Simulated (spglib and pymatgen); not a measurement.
## YNi2B2C: one structure

An unreduced description of a crystal follows.

```cif
data_C2B4Ni4Y2
_chemical_formula_sum 'B4 C2 Ni4 Y2'
_space_group_name_H-M_alt 'P 1'
_space_group_IT_number 1
_cell_length_a 5.76144
_cell_length_b 10.96280
_cell_length_c 3.54879
_cell_angle_alpha 90.000
_cell_angle_beta 107.937
_cell_angle_gamma 138.764
loop_
_space_group_symop_operation_xyz
  'x, y, z'
loop_
_atom_site_label
_atom_site_type_symbol
_atom_site_fract_x
_atom_site_fract_y
_atom_site_fract_z
_atom_site_occupancy
B1 B 0.73761 0.90015 0.10329 1
B2 B 0.73761 0.40015 0.60329 1
B3 B 0.02541 0.25625 0.74719 1
B4 B 0.02541 0.75625 0.24719 1
C1 C 0.88151 0.82820 0.17524 1
C2 C 0.88151 0.32820 0.67524 1
Ni1 Ni 0.63151 0.45320 0.05024 1
Ni2 Ni 0.13151 0.20320 0.30024 1
Ni3 Ni 0.13151 0.70320 0.80024 1
Ni4 Ni 0.63151 0.95320 0.55024 1
Y1 Y 0.38151 0.57820 0.42524 1
Y2 Y 0.38151 0.07820 0.92524 1
```

**Question.** Find the space group, the conventional cell and the occupied Wyckoff positions.

**Answer.** Tetragonal, point group 4/mmm, Pearson symbol tI12; the primitive cell holds 6 atoms. Sites, in one of the equivalent choices of origin:

Space group I4/mmm (No. 139); a = 3.5488 Å, b = 3.5488 Å, c = 10.3725 Å, α = 90.00°, β = 90.00°, γ = 90.00°

```tsv
atom	site	symmetry	x	y	z
Y	2b	4/mmm	0.0000	0.0000	0.5000
Ni	4d	-4m2	0.0000	0.5000	0.2500
B	4e	4mm	0.0000	0.0000	0.1439
C	2a	4/mmm	0.0000	0.0000	0.0000
```

Structure: Materials Project mp-6576, relaxed with DFT. (spglib and pymatgen; tolerance 0.01 Å.)
